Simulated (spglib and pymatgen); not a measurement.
```
CELL_PARAMETERS angstrom
      3.24082     1.87109     6.31741
     -3.24082     1.87109     6.31741
      0.00000    -3.74218     6.31741
ATOMIC_POSITIONS crystal
  Fe 0.66630 0.66630 0.66630
  Fe 0.33370 0.33370 0.33370
  Br 0.92349 0.56537 0.27979
  Br 0.07651 0.43463 0.72021
  Br 0.56537 0.27979 0.92349
  Br 0.43463 0.72021 0.07651
  Br 0.27979 0.92349 0.56537
  Br 0.72021 0.07651 0.43463
```

**Question.** Compute the reciprocal basis b1, b2, b3 (a_i·b_j = 2π δ_ij).

**Answer.** rows in 1/Å:
```
 0.9694   0.5597   0.3315
-0.9694   0.5597   0.3315
 0.0000  -1.1193   0.3315
```

Zone volume 1.079 Å⁻³.

**Question.** How many irreducible k-points remain of a Γ-centred 4×4×4 mesh, with time reversal?

**Answer.** 14 of 64.

**Question.** Which high-symmetry points and path would a band plot use?

**Answer.** This is not unique; one that fits is the path of Hinuma et al. (seekpath, lattice type hR1): Γ–T, T–H_2, H_0–L, L–Γ, Γ–S_0, S_2–F, F–Γ.

| point | k1 | k2 | k3 |
|---|---|---|---|
| Γ | 0.0000 | 0.0000 | 0.0000 |
| T | 0.5000 | 0.5000 | 0.5000 |
| H_2 | 0.7749 | 0.2251 | 0.5000 |
| H_0 | 0.5000 | -0.2251 | 0.2251 |
| L | 0.5000 | 0.0000 | 0.0000 |
| S_0 | 0.3626 | -0.3626 | 0.0000 |
| S_2 | 0.6374 | 0.0000 | 0.3626 |
| F | 0.5000 | 0.0000 | 0.5000 |

Structure: Materials Project mp-23232, relaxed with DFT. By spglib and pymatgen, symprec 0.01 Å.
